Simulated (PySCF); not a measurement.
Precursor series Zr Cl-OH. Isolated molecules, 0 K electronic values unless said otherwise. One relaxed conformer stands for each flexible species; it need not be the lowest. In the def2 sets, heavy atoms carry core potentials. All members: neutral, multiplicity 1. Level: TPSSh-D3(BJ)/def2-TZVP // PBE-D3(BJ)/def2-SVP (PySCF), beside PBE-D3(BJ)/def2-TZVP // PBE-D3(BJ)/def2-SVP (PySCF) at the same geometries. 

```
species         HOMO–LUMO gap, PBE (eV)  HOMO–LUMO gap, TPSSh-D3(BJ) (eV)
--------------  -----------------------  --------------------------------
[Zr(Cl)4]                          4.79                              5.80
[Zr(Cl)3(OH)]                      5.06                              6.10
[Zr(Cl)2(OH)2]                     5.35                              6.42
[Zr(Cl)(OH)3]                      5.99                          withheld
[Zr(OH)4]                          6.13                              7.31
```

Q: Fit y = a + b·x, y being the HOMO–LUMO gap at the first level, to the 4 complete rows by least squares, with x = the PBE value in eV. Give a, b and the rms residual, and predict the withheld value.

A: Means of the 4 rows: x̄ = 5.3325, ȳ = 6.4075 eV. Σ(x − x̄)² = 1.0049 and Σ(x − x̄)(y − ȳ) = 1.1333, so b = 1.128 and a = ȳ − b·x̄ = 0.392 eV. The rms residual is 0.005 eV. At x = 5.99 the line gives 7.15 eV. The run for [Zr(Cl)(OH)3] gave 7.12 eV, so the line is off by 0.03 eV, more than twice the rms residual.

Codes: PySCF.
